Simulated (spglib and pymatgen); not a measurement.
An unreduced description of a crystal follows.

```cif
data_B3O12P3
_chemical_formula_sum 'B3 O12 P3'
_space_group_name_H-M_alt 'P 1'
_space_group_IT_number 1
_cell_length_a 10.86958
_cell_length_b 4.46097
_cell_length_c 9.91199
_cell_angle_alpha 90.000
_cell_angle_beta 155.770
_cell_angle_gamma 101.841
loop_
_space_group_symop_operation_xyz
  'x, y, z'
loop_
_atom_site_label
_atom_site_type_symbol
_atom_site_fract_x
_atom_site_fract_y
_atom_site_fract_z
_atom_site_occupancy
B1 B 0.06822 0.96628 0.51467 1
B2 B 0.53381 0.89746 0.64693 1
B3 B 0.99940 0.43187 0.77919 1
O1 O 0.93921 0.71383 0.27584 1
O2 O 0.65725 0.14991 0.88019 1
O3 O 0.12841 0.30843 0.01802 1
O4 O 0.80533 0.83892 0.86623 1
O5 O 0.26229 0.56740 0.42763 1
O6 O 0.94086 0.70339 0.77287 1
O7 O 0.66934 0.16035 0.39690 1
O8 O 0.12676 0.29634 0.52099 1
O9 O 0.81577 0.83727 0.37204 1
O10 O 0.41037 0.02647 0.41367 1
O11 O 0.39828 0.02482 0.89696 1
O12 O 0.25185 0.55531 0.92182 1
P1 P 0.06899 0.96705 0.01544 1
P2 P 0.53381 0.89669 0.14693 1
P3 P 0.99863 0.43187 0.27842 1
```

Question: Determine the space group and list the independent atoms.

Answer: Trigonal, point group 32, Pearson symbol hP18; the primitive cell holds 18 atoms. Sites, in one of the equivalent choices of origin:

Space group P3₁21 (No. 152); a = b = 4.4610 Å, c = 9.9120 Å, α = β = 90.00°, γ = 120.00°

| atom | site | symmetry | x | y | z |
|---|---|---|---|---|---|
| B | 3a | .2. | 0.5344 | 0.5344 | 0.0000 |
| P | 3b | .2. | 0.5352 | 0.5352 | 0.5000 |
| O | 6c | 1 | 0.4071 | 0.2715 | 0.3856 |
| O | 6c | 1 | 0.2820 | 0.4054 | 0.1098 |

The structure is the DFT-relaxed one (GGA, GGA+U or r2SCAN) of Materials Project entry mp-11653. By spglib and pymatgen, symprec 0.01 Å.
